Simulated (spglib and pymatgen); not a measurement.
# LuSeO3F structure problem

Here is the system:

```yaml
crystal:
  lattice:
    - [6.54534, 0.00000, 0.00000]
    - [0.00000, 6.89829, 0.00000]
    - [-0.99729, 0.00000, 7.03279]
  atoms:
    - { symbol: Lu, position: [0.13704, 0.64166, 0.32559] }
    - { symbol: Lu, position: [0.86296, 0.35834, 0.67441] }
    - { symbol: Lu, position: [0.86296, 0.14166, 0.17441] }
    - { symbol: Lu, position: [0.13704, 0.85834, 0.82559] }
    - { symbol: Se, position: [0.64778, 0.62051, 0.21002] }
    - { symbol: Se, position: [0.35222, 0.37949, 0.78998] }
    - { symbol: Se, position: [0.35222, 0.12051, 0.28998] }
    - { symbol: Se, position: [0.64778, 0.87949, 0.71002] }
    - { symbol: O, position: [0.52095, 0.18685, 0.13772] }
    - { symbol: O, position: [0.47905, 0.81315, 0.86228] }
    - { symbol: O, position: [0.47905, 0.68685, 0.36228] }
    - { symbol: O, position: [0.52095, 0.31315, 0.63772] }
    - { symbol: O, position: [0.82843, 0.02946, 0.85358] }
    - { symbol: O, position: [0.17157, 0.97054, 0.14642] }
    - { symbol: O, position: [0.17157, 0.52946, 0.64642] }
    - { symbol: O, position: [0.82843, 0.47054, 0.35358] }
    - { symbol: O, position: [0.17350, 0.19061, 0.77854] }
    - { symbol: O, position: [0.82650, 0.80939, 0.22146] }
    - { symbol: O, position: [0.82650, 0.69061, 0.72146] }
    - { symbol: O, position: [0.17350, 0.30939, 0.27854] }
    - { symbol: F, position: [0.16396, 0.62136, 0.02732] }
    - { symbol: F, position: [0.83604, 0.37864, 0.97268] }
    - { symbol: F, position: [0.83604, 0.12136, 0.47268] }
    - { symbol: F, position: [0.16396, 0.87864, 0.52732] }
```

Problem. Reduce this cell to its standard setting and name the space group.

Solution. Monoclinic, point group 2/m, Pearson symbol mP24; the primitive cell holds 24 atoms. Sites, in one of the equivalent choices of origin:

Space group P2₁/c (No. 14); a = 6.5453 Å, b = 6.8983 Å, c = 7.1031 Å, α = γ = 90.00°, β = 98.07°

| atom | site | symmetry | x | y | z |
|---|---|---|---|---|---|
| Lu | 4e | 1 | 0.1370 | 0.6417 | 0.3256 |
| Se | 4e | 1 | 0.3522 | 0.1205 | 0.2900 |
| O | 4e | 1 | 0.5210 | 0.1868 | 0.1377 |
| O | 4e | 1 | 0.1716 | 0.9705 | 0.1464 |
| O | 4e | 1 | 0.1735 | 0.3094 | 0.2785 |
| F | 4e | 1 | 0.1640 | 0.6214 | 0.0273 |

Coordinates from mp-555022 of the Materials Project (computed, not measured). (spglib and pymatgen; tolerance 0.01 Å.)
